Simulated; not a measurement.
# Photoemission of amorphous SiCO, part 2 of 7

How wide do site differences make the core lines of amorphous SiCO?

DFT, PBEsol, plane-wave PAW, scalar-relativistic; PAW set soft_1.

So far: The starting structure; Relaxation.

**3. Dynamics at 3500 K**

A short run with the thermostat set to 3500 K, starting from rest and too brief to equilibrate, lets the random network rearrange; the cutoff and mesh are cut down, since only a plausible structure is wanted. It starts from the last accepted geometry of the run before, which hadn't met its force target.

Contents of input.yaml:

```yaml
crystal:
  lattice:
    - [7.5090830355, 0.0, 0.0]
    - [0.0, 7.5090830355, 0.0]
    - [0.0, 0.0, 7.5090830355]
  atoms:
    - { symbol: Si, position: [0.88347991, 0.51028601, 1.12689765] }
    - { symbol: Si, position: [0.15293971, 0.48415579, 0.44743479] }
    - { symbol: Si, position: [0.75366033, 0.10829764, 0.80157111] }
    - { symbol: Si, position: [0.48346542, 1.01746551, 0.46915063] }
    - { symbol: Si, position: [0.25282834, 0.84445371, 0.89468834] }
    - { symbol: Si, position: [0.35696036, 0.70243677, 0.57298647] }
    - { symbol: Si, position: [0.56769528, 0.40618342, 0.55655491] }
    - { symbol: Si, position: [0.1104529, 0.19461284, 1.12859799] }
    - { symbol: Si, position: [-0.03377976, 0.9639647, 0.50291347] }
    - { symbol: Si, position: [0.75970661, 0.22122262, 0.30166972] }
    - { symbol: O, position: [0.33896895, 0.86127294, 0.41418226] }
    - { symbol: O, position: [0.47546844, 0.42048157, 0.7804672] }
    - { symbol: O, position: [0.04319502, 0.37632424, 1.0319786] }
    - { symbol: O, position: [0.77778951, 0.1739492, 0.00190023] }
    - { symbol: O, position: [1.01275175, 0.57337241, 0.30852196] }
    - { symbol: O, position: [0.36455796, 0.09252195, 0.66397148] }
    - { symbol: O, position: [0.55222242, 0.61246333, 0.49795507] }
    - { symbol: O, position: [0.62471716, 0.04045128, 0.30200984] }
    - { symbol: O, position: [0.05948076, 0.32954423, 0.56941466] }
    - { symbol: O, position: [0.3503208, 0.63330476, 0.94971183] }
    - { symbol: C, position: [0.74679425, 0.26668036, 0.60761001] }
    - { symbol: C, position: [0.28466325, 0.28190166, 0.27866385] }
    - { symbol: C, position: [0.39543976, 0.56941147, 0.79633238] }
    - { symbol: C, position: [0.14290054, 0.95878191, 1.09195596] }
    - { symbol: C, position: [0.04643057, 0.98474527, 0.24679418] }
    - { symbol: C, position: [0.91778077, 0.21602504, 0.5274957] }
    - { symbol: C, position: [0.79429339, 0.90102386, 0.67989819] }
    - { symbol: C, position: [0.43717602, 0.96061183, 0.76715639] }
    - { symbol: C, position: [0.60655289, 0.91609987, 0.66275948] }
    - { symbol: C, position: [0.39449917, 0.31546994, 0.40271255] }
kpoints:
  mp_grid: { grid: [1, 1, 1] }
scf:
  occupations: { method: fermi_dirac, width: 0.1 }
  n_extra_bands: 21
hamiltonian:
  xc: pbesol
  pseudopotentials: { kind: paw, paw: { folder: soft_1 }, xc_functional: pbe }
output:
  forces: true
basis:
  ecutwfc: 320
md:
  timestep: 1.5
  n_steps: 495
  ensemble: nvt_langevin
  temperature: 3500
  seed: 0
```

On the command line:

```
$ dft run input.yaml --threads 8 --pin off --max-ram 23552MiB --backend cpu --events-out ev --progress --plain --runs-dir out
```

Numbers of over 12 decimals in the logs are rounded to 6 here.

Output:

```text
Warning: md: disabling space-group detection — thermal motion breaks the input geometry's symmetry, so no spatial operation reduces the k-mesh or symmetrises the density; time reversal is kept, so that k and −k are solved as one point where they differ and the mesh holds both, and exact exchange and, on two spinor components, a DFT+U term hold to it where the run has them: on two components no moment then forms, and  [...]
[...]
Crystal: 30 atoms, lattice volume = 423.410 Å³
Basis set: ecut = 320 eV, 5449 PW (Γ), exchange–correlation on 90×90×90 points (8 copies of the dense FFT grid, shifted against one another)
Bands: 91, of which v1, the nominal top of the filled ones, is band 70 counted from 1 (69 counted from 0)
Symmetry: 1 space group operations
k-points: 1
[...]
SCF iter   1: F=—  HF=-14295.187400 eV  |F-HF|=—  |Δ(HF+E_count)|=         —  Δρ=1.05e-1  dr2=9.26e1  ethr=3.10e-3  ⟨swp⟩=7.0  Hψ=453  notcnv=0  defer=3
[...]
SCF iter  15: F=-14273.599287 eV  HF=-14273.599287 eV  |F-HF|=5.29e-10  |Δ(HF+E_count)|=   1.01e-8  Δρ=1.11e-6  dr2=5.25e-9  ethr=2.14e-11  ⟨swp⟩=5.0  Hψ=291  notcnv=0
SCF 1 converged in 15 iterations: F = -14273.599287 eV  dr2 = 5.25e-9
[...]
md step     0: t =     0.00 fs  T =     0.0 K  F+E_penalty+E_count = -14273.59928721 eV  E_kin = 0.000000 eV  (15 SCF iters)
[...]
SCF iter   8: F=-14273.603114 eV  HF=-14273.603114 eV  |F-HF|=2.75e-9  |Δ(HF+E_count)|=   2.20e-8  Δρ=1.32e-6  dr2=8.67e-9  ethr=2.14e-11  ⟨swp⟩=5.0  Hψ=298  notcnv=0
SCF 2 converged in 8 iterations: F = -14273.603114 eV  dr2 = 8.67e-9
md step     1: t =     1.50 fs  T =   112.7 K  F+E_penalty+E_count = -14273.60311408 eV  E_kin = 0.436992 eV  (8 SCF iters)
[...]
SCF iter   9: F=-14273.593433 eV  HF=-14273.593433 eV  |F-HF|=1.45e-9  |Δ(HF+E_count)|=   2.67e-8  Δρ=1.38e-6  dr2=8.86e-9  ethr=2.14e-11  ⟨swp⟩=4.0  Hψ=296  notcnv=0
SCF 3 converged in 9 iterations: F = -14273.593433 eV  dr2 = 8.86e-9
md step     2: t =     3.00 fs  T =   240.0 K  F+E_penalty+E_count = -14273.59343268 eV  E_kin = 0.930641 eV  (9 SCF iters)
[... from here on, the SCF cycles and remarks between the steps are left out ...]
md step     3: t =     4.50 fs  T =   336.6 K  F+E_penalty+E_count = -14273.55044621 eV  E_kin = 1.305350 eV  (9 SCF iters)
md step     4: t =     6.00 fs  T =   390.3 K  F+E_penalty+E_count = -14273.47307374 eV  E_kin = 1.513544 eV  (9 SCF iters)
md step     5: t =     7.50 fs  T =   421.7 K  F+E_penalty+E_count = -14273.34979926 eV  E_kin = 1.635370 eV  (8 SCF iters)
md step     6: t =     9.00 fs  T =   540.2 K  F+E_penalty+E_count = -14273.19839542 eV  E_kin = 2.094830 eV  (8 SCF iters)
md step     7: t =    10.50 fs  T =   587.2 K  F+E_penalty+E_count = -14273.02081301 eV  E_kin = 2.276989 eV  (8 SCF iters)
md step     8: t =    12.00 fs  T =   581.7 K  F+E_penalty+E_count = -14272.81323365 eV  E_kin = 2.255779 eV  (8 SCF iters)
md step     9: t =    13.50 fs  T =   600.6 K  F+E_penalty+E_count = -14272.59606635 eV  E_kin = 2.329110 eV  (8 SCF iters)
md step    10: t =    15.00 fs  T =   748.2 K  F+E_penalty+E_count = -14272.36342459 eV  E_kin = 2.901305 eV  (9 SCF iters)
md step    11: t =    16.50 fs  T =   703.6 K  F+E_penalty+E_count = -14272.11023160 eV  E_kin = 2.728451 eV  (8 SCF iters)
md step    12: t =    18.00 fs  T =   664.8 K  F+E_penalty+E_count = -14271.85965481 eV  E_kin = 2.577807 eV  (8 SCF iters)
md step    13: t =    19.50 fs  T =   766.4 K  F+E_penalty+E_count = -14271.66878942 eV  E_kin = 2.971773 eV  (8 SCF iters)
md step    14: t =    21.00 fs  T =   786.4 K  F+E_penalty+E_count = -14271.53314756 eV  E_kin = 3.049671 eV  (8 SCF iters)
md step    15: t =    22.50 fs  T =   930.5 K  F+E_penalty+E_count = -14271.44078431 eV  E_kin = 3.608468 eV  (8 SCF iters)
md step    16: t =    24.00 fs  T =   995.8 K  F+E_penalty+E_count = -14271.37982667 eV  E_kin = 3.861447 eV  (8 SCF iters)
md step    17: t =    25.50 fs  T =  1115.5 K  F+E_penalty+E_count = -14271.33482852 eV  E_kin = 4.325771 eV  (8 SCF iters)
md step    18: t =    27.00 fs  T =  1215.2 K  F+E_penalty+E_count = -14271.32768572 eV  E_kin = 4.712478 eV  (8 SCF iters)
md step    19: t =    28.50 fs  T =  1255.3 K  F+E_penalty+E_count = -14271.26453750 eV  E_kin = 4.867981 eV  (8 SCF iters)
md step    20: t =    30.00 fs  T =  1268.4 K  F+E_penalty+E_count = -14271.05020324 eV  E_kin = 4.918734 eV  (10 SCF iters)
md step    21: t =    31.50 fs  T =  1166.9 K  F+E_penalty+E_count = -14270.72440503 eV  E_kin = 4.524961 eV  (8 SCF iters)
md step    22: t =    33.00 fs  T =  1187.2 K  F+E_penalty+E_count = -14270.36700617 eV  E_kin = 4.603689 eV  (8 SCF iters)
md step    23: t =    34.50 fs  T =  1138.2 K  F+E_penalty+E_count = -14270.08389672 eV  E_kin = 4.413778 eV  (8 SCF iters)
md step    24: t =    36.00 fs  T =  1053.6 K  F+E_penalty+E_count = -14270.05834437 eV  E_kin = 4.085479 eV  (8 SCF iters)
md step    25: t =    37.50 fs  T =  1169.1 K  F+E_penalty+E_count = -14270.33250460 eV  E_kin = 4.533578 eV  (9 SCF iters)
md step    26: t =    39.00 fs  T =  1277.9 K  F+E_penalty+E_count = -14270.72560309 eV  E_kin = 4.955326 eV  (9 SCF iters)
md step    27: t =    40.50 fs  T =  1448.7 K  F+E_penalty+E_count = -14271.03552831 eV  E_kin = 5.617596 eV  (8 SCF iters)
md step    28: t =    42.00 fs  T =  1552.1 K  F+E_penalty+E_count = -14271.14348080 eV  E_kin = 6.018775 eV  (8 SCF iters)
md step    29: t =    43.50 fs  T =  1471.4 K  F+E_penalty+E_count = -14271.05122503 eV  E_kin = 5.705822 eV  (8 SCF iters)
md step    30: t =    45.00 fs  T =  1411.7 K  F+E_penalty+E_count = -14270.79117374 eV  E_kin = 5.474236 eV  (10 SCF iters)
md step    31: t =    46.50 fs  T =  1492.4 K  F+E_penalty+E_count = -14270.46195851 eV  E_kin = 5.787170 eV  (8 SCF iters)
md step    32: t =    48.00 fs  T =  1427.1 K  F+E_penalty+E_count = -14270.15295611 eV  E_kin = 5.533902 eV  (8 SCF iters)
md step    33: t =    49.50 fs  T =  1428.3 K  F+E_penalty+E_count = -14269.94345999 eV  E_kin = 5.538812 eV  (8 SCF iters)
md step    34: t =    51.00 fs  T =  1394.7 K  F+E_penalty+E_count = -14269.76090647 eV  E_kin = 5.408395 eV  (8 SCF iters)
md step    35: t =    52.50 fs  T =  1492.5 K  F+E_penalty+E_count = -14269.52145753 eV  E_kin = 5.787783 eV  (8 SCF iters)
md step    36: t =    54.00 fs  T =  1581.9 K  F+E_penalty+E_count = -14269.25757023 eV  E_kin = 6.134103 eV  (8 SCF iters)
md step    37: t =    55.50 fs  T =  1510.5 K  F+E_penalty+E_count = -14268.96267647 eV  E_kin = 5.857414 eV  (7 SCF iters)
md step    38: t =    57.00 fs  T =  1508.7 K  F+E_penalty+E_count = -14268.62014833 eV  E_kin = 5.850398 eV  (7 SCF iters)
md step    39: t =    58.50 fs  T =  1403.1 K  F+E_penalty+E_count = -14268.24854458 eV  E_kin = 5.440768 eV  (8 SCF iters)
[...]
md step    52: t =    78.00 fs  T =  1911.3 K  F+E_penalty+E_count = -14267.27262392 eV  E_kin = 7.411517 eV  (9 SCF iters)
md step    53: t =    79.50 fs  T =  2081.4 K  F+E_penalty+E_count = -14267.69918164 eV  E_kin = 8.071156 eV  (9 SCF iters)
md step    54: t =    81.00 fs  T =  2290.3 K  F+E_penalty+E_count = -14267.83501232 eV  E_kin = 8.881513 eV  (8 SCF iters)
md step    55: t =    82.50 fs  T =  2341.4 K  F+E_penalty+E_count = -14267.65691699 eV  E_kin = 9.079396 eV  (9 SCF iters)
md step    56: t =    84.00 fs  T =  2176.2 K  F+E_penalty+E_count = -14267.34555075 eV  E_kin = 8.438845 eV  (9 SCF iters)
md step    57: t =    85.50 fs  T =  2247.7 K  F+E_penalty+E_count = -14267.31847312 eV  E_kin = 8.716029 eV  (8 SCF iters)
md step    58: t =    87.00 fs  T =  2269.3 K  F+E_penalty+E_count = -14267.72792002 eV  E_kin = 8.799882 eV  (9 SCF iters)
md step    59: t =    88.50 fs  T =  2312.8 K  F+E_penalty+E_count = -14268.08286585 eV  E_kin = 8.968575 eV  (11 SCF iters)
md step    60: t =    90.00 fs  T =  2365.7 K  F+E_penalty+E_count = -14268.04994573 eV  E_kin = 9.173650 eV  (11 SCF iters)
md step    61: t =    91.50 fs  T =  2227.4 K  F+E_penalty+E_count = -14267.75888459 eV  E_kin = 8.637272 eV  (8 SCF iters)
md step    62: t =    93.00 fs  T =  2198.9 K  F+E_penalty+E_count = -14267.45546309 eV  E_kin = 8.527065 eV  (8 SCF iters)
SCF iter   1: F=—  HF=-14267.378394 eV  |F-HF|=—  |Δ(HF+E_count)|=         —  Δρ=1.28e-3  dr2=5.47e-3  ethr=2.19e-5  ⟨swp⟩=4.0  Hψ=258  notcnv=0  defer=5
[...]
SCF iter   9: F=-14267.377068 eV  HF=-14267.377068 eV  |F-HF|=2.19e-9  |Δ(HF+E_count)|=   2.28e-8  Δρ=1.57e-6  dr2=1.26e-8  ethr=2.14e-11  ⟨swp⟩=5.0  Hψ=289  notcnv=0
SCF 64 converged in 9 iterations: F = -14267.377068 eV  dr2 = 1.26e-8
md step    63: t =    94.50 fs  T =  2271.4 K  F+E_penalty+E_count = -14267.37706786 eV  E_kin = 8.808088 eV  (9 SCF iters)
SCF iter   1: F=—  HF=-14267.496626 eV  |F-HF|=—  |Δ(HF+E_count)|=         —  Δρ=1.07e-3  dr2=4.62e-3  ethr=3.91e-5  ⟨swp⟩=5.0  Hψ=284  notcnv=0  defer=5
[...]
SCF iter   9: F=-14267.495980 eV  HF=-14267.495980 eV  |F-HF|=2.15e-10  |Δ(HF+E_count)|=   1.47e-8  Δρ=1.50e-6  dr2=1.06e-8  ethr=2.14e-11  ⟨swp⟩=4.0  Hψ=288  notcn
```

It took 5 min on 8 threads of Arm Neoverse V1, shared host; peak memory 0.42 GiB; 33 min of CPU time.

Rows from the run:

```csv
time (fs),T (K),potential (meV/atom)
0.0,0,0.0
49.5,1428,121.9
99.0,2388,196.1
148.5,2592,235.2
198.0,2322,269.7
247.5,2865,237.9
297.0,3740,236.9
346.5,3859,277.0
396.0,2661,474.1
445.5,3846,392.7
495.0,3813,438.6
544.5,4179,351.5
594.0,3835,355.8
643.5,2686,382.1
693.0,3812,441.3
742.5,3322,433.9
```

Mean square displacement at the end: Si 3.9 Å², O 2.1 Å², C 2.3 Å².

Positions (Å) and forces (eV/Å) at 742.5 fs:

```xyz
30
Lattice="7.509 0.000 0.000 0.000 7.509 0.000 0.000 0.000 7.509" Properties=species:S:1:pos:R:3:forces:R:3 pbc="T T T"
Si    6.482    4.713    8.284   -1.009    1.136   -1.790
Si    1.894    5.199    1.277   -1.138    0.399    0.686
Si    7.011    4.017    5.399   -6.837   -0.559   -0.479
Si    4.967    7.971    2.229    0.592    2.966    1.372
Si    3.164    8.641    5.943    1.867   -1.876   -1.800
Si    3.317    5.056    3.559   -1.067   -0.453   -4.346
Si    5.449    3.357    2.209   -0.380    0.068   -1.114
Si    2.722    3.392    6.215   -0.205    2.501   -0.033
Si    1.203    6.165    6.514   -0.166    2.096    0.884
Si    6.153    1.806    0.156    0.198    1.948   -0.564
O     4.760    6.497    2.335   -1.053   -4.603    0.977
O     3.991    5.004    6.039   -0.442   -3.897    0.654
O     1.038    3.981    5.439    4.147   -0.710    0.706
O     5.834    2.946   -1.191    2.491   -0.437    0.882
O     7.758    4.802    1.710    2.591    0.851    1.289
O     3.623    0.832    4.293    0.720    0.140   -0.166
O     3.879    3.507    2.622   -0.403    2.212    1.938
O     4.778    0.995    0.675   -0.441   -0.200   -0.419
O     1.158    1.801    1.743   -1.922   -0.693   -0.021
O     2.836    6.800    5.882   -2.042   -0.003   -0.497
C     6.362    2.832    3.594    0.405   -1.372    2.187
C     2.307    3.582    0.491   -1.709   -3.974   -2.302
C     3.542    5.865    5.152    0.774    0.336    1.233
C     1.268    8.289    7.220   -0.570    1.447    1.624
C     0.396    8.261    0.938    0.736    0.980   -1.171
C     5.884    1.556    3.411    0.638    1.575    2.182
C     6.339    5.993    5.829    6.722   -8.030    0.920
C     5.067    8.051    5.271   -2.524    3.856   -1.182
C     5.658    6.908    5.455   -3.084    3.116   -1.625
C     1.578    2.337    0.629    3.111    1.182   -0.024
```

From the last frames. Table of pair distribution g(r) by r; read off at these points:

```csv
r (Å),Si–Si,Si–O,Si–C,O–O,O–C
0.03,0,0,0,0,0
0.23,0,0,0,0,0
0.43,0,0,0,0,0
0.62,0,0,0,0,0
0.89,0,0,0,0,0
1.08,0,0,0,0,0
1.28,0,0,0,0,1.17
1.48,0,1.47,0,0,0.587
1.68,0,3.42,0.457,0,0.457
1.87,0,5.12,3.66,0,0
2.14,0,0,2.53,0.281,0
2.20,2.12,0,1.72,0.529,0
2.33,0.942,0,0.353,0.942,0
2.53,0.401,0.801,0.701,0.401,1.80
2.73,1.21,0.259,0.259,0.345,1.55
2.79,1.81,1.64,1.48,1.81,1.32
2.92,1.05,0.675,1.50,0.600,1.50
2.99,3.73,0.789,0.789,1.00,2.51
3.12,1.32,0.724,1.51,1.58,1.51
3.19,2.78,1.01,1.33,2.15,1.14
3.38,0.448,1.40,1.01,0.560,0.672
3.58,0.400,0.800,1.05,0.800,0.900
3.78,0.719,1.93,1.17,1.17,0.629
3.98,0.243,1.01,0.527,1.38,1.01
4.17,1.03,1.40,1.25,0.884,1.07
4.24,2.21,0.714,1.82,2.07,0.785
4.37,1.41,1.28,1.14,1.41,0.672
4.63,0.777,1.14,1.05,0.896,1.22
4.83,0.825,0.825,1.07,1.26,1.46
5.03,1.27,0.837,1.01,0.913,0.584
5.22,1.03,1.36,1.03,0.799,1.39
```

Beyond half the shortest lattice vector, 3.8 Å, g(r) counts periodic images.

Numbers from this step:

```
free energy             : -14260.5826 eV
energy at zero smearing : -14260.4396 eV
smearing term TS        : 0.2860 eV
Fermi energy            : 5.000 eV
gap by band count       : 0.2414 eV
symmetry operations     : 1
```

(Continued in part 3 of 7.)

[Logs are printed without paths, hosts, clocks, repeated set-up lines and the standing remarks that a program may print on its own settings, such as how far it seeks lower states.]

[Hosts, paths, dates, database ids (printed as entryN), source tags and the programs' standing remarks are cut or masked in the printed files.]

[Maps of the electrostatic potential energy from the program leave out the sawtooth potential of an applied field or a dipole correction, so their vacuum need not be flat; work functions include it.]
